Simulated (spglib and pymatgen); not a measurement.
Film: SrAg3Pd2, P6/mmm (No. 191), a = b = 5.5486 Å, c = 4.5562 Å, α = β = 90.00°, γ = 120.00°.

Substrate: InP, F-43m (No. 216), a = b = c = 5.9039 Å, α = β = γ = 90.00°; face (111).

Find a small coincidence cell for low-index faces of SrAg3Pd2 on InP (111), and its misfit.

Several could match; the one computed here: lattice matching after Zur and McGill, cells up to 250 Å², about 3 % in length and 1 % in angle, strain as put on the film; geometry alone, chemistry at the interface ignored.

| film face | film meshes | substrate meshes | area (Å²) | side 1 (Å) | side 2 (Å) | angle (°) | strain 1 (%) | strain 2 (%) |
|---|---|---|---|---|---|---|---|---|
| (001) | 4 | 7 | 105.7 | 11.05 | 11.05 | 60.0 | -0.5 | -0.5 |
| (100) | none | – | – | – | – | – | – | – |
| (110) | none | – | – | – | – | – | – | – |
| (101) | none | – | – | – | – | – | – | – |

InP: Structure: Materials Project mp-20351, relaxed with DFT.

Coordinates from mp-1218349 of the Materials Project (computed, not measured). By spglib and pymatgen, symprec 0.01 Å.
